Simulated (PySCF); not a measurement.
Gas-phase reaction: 2 CH₃CCl₃ + 3 CH = 3 C₂H₃Cl + CCl₃

Energies from PySCF, thermal terms from the rigid-rotor harmonic-oscillator model, ideal gas at 1 bar. † marks an energy on the PBE0/def2-TZVP geometry and frequencies. Open shells (unrestricted): CH (multiplicity 2), CCl₃ (multiplicity 2); the rest are closed-shell singlets. Spin-orbit splitting is ignored; it lowers the true energy and changes the entropy of CH. B3LYP is the form with VWN-RPA correlation. Warning, spin contamination: CH (B3LYP/def2-TZVP†, BLYP/def2-TZVP†, LDA/def2-TZVP†, ωB97X-V/def2-TZVP†).

BLYP/def2-TZVP† gives ΔH°(298 K) = -1421 kJ.

What do ωB97X-V/def2-TZVP†, B3LYP/def2-TZVP†, LDA/def2-TZVP† give?

ωB97X-V/def2-TZVP†: -1354 kJ; B3LYP/def2-TZVP†: -1400 kJ; LDA/def2-TZVP†: -1620 kJ. For scale, ΔH°(298 K) is -1421 kJ at this level, -1361 kJ at ωB97M-V/def2-TZVP†, and runs from -1620 to -1354 kJ over the 14 levels computed.
